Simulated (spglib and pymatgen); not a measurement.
Simulated powder pattern, Cu Kα, λ = 1.54184 Å (kinematic, ideal powder, no thermal factors, no anomalous dispersion; the 14 strongest lines at most, above 1 %, up to 2θ = 90°):

```json
[
 {"2θ (°)": "14.00", "I/Imax (%)": "41"},
 {"2θ (°)": "27.72", "I/Imax (%)": "41"},
 {"2θ (°)": "28.20", "I/Imax (%)": "36"},
 {"2θ (°)": "29.81", "I/Imax (%)": "100"},
 {"2θ (°)": "29.83", "I/Imax (%)": "73"},
 {"2θ (°)": "30.35", "I/Imax (%)": "76"},
 {"2θ (°)": "31.92", "I/Imax (%)": "48"},
 {"2θ (°)": "38.20", "I/Imax (%)": "46"},
 {"2θ (°)": "39.80", "I/Imax (%)": "50"},
 {"2θ (°)": "40.22", "I/Imax (%)": "52"},
 {"2θ (°)": "41.51", "I/Imax (%)": "35"},
 {"2θ (°)": "42.93", "I/Imax (%)": "47"},
 {"2θ (°)": "44.63", "I/Imax (%)": "37"},
 {"2θ (°)": "46.58", "I/Imax (%)": "29"}
]
```

Question: Pick the candidate that matches the pattern.
A. CsGa2Au3, Pnma (No. 62), a = 13.5262 Å, b = 5.9913 Å, c = 7.1597 Å, α = β = γ = 90.00°
B. CsGa9Au5, P6₃/mmc (No. 194), a = b = 7.8284 Å, c = 12.4185 Å, α = β = 90.00°, γ = 120.00°
C. CsGaSe3, P2₁/c (No. 14), a = 7.8148 Å, b = 13.1516 Å, c = 6.7731 Å, α = γ = 90.00°, β = 106.10°
D. K4GaAu8, C2/m (No. 12), a = 21.0271 Å, b = 5.6804 Å, c = 11.0501 Å, α = γ = 90.00°, β = 97.16°

Answer: A, CsGa2Au3, Pnma (No. 62), a = 13.5262 Å, b = 5.9913 Å, c = 7.1597 Å, α = β = γ = 90.00°

Other candidates: CsGa9Au5, DFT-relaxed, Materials Project mp-1192476; K4GaAu8, DFT-relaxed, Materials Project mp-31484; CsGaSe3, DFT-relaxed, Materials Project mp-510283.

The structure is the DFT-relaxed one (GGA, GGA+U or r2SCAN) of Materials Project entry mp-1191527. Worked out with spglib and pymatgen to 0.01 Å.
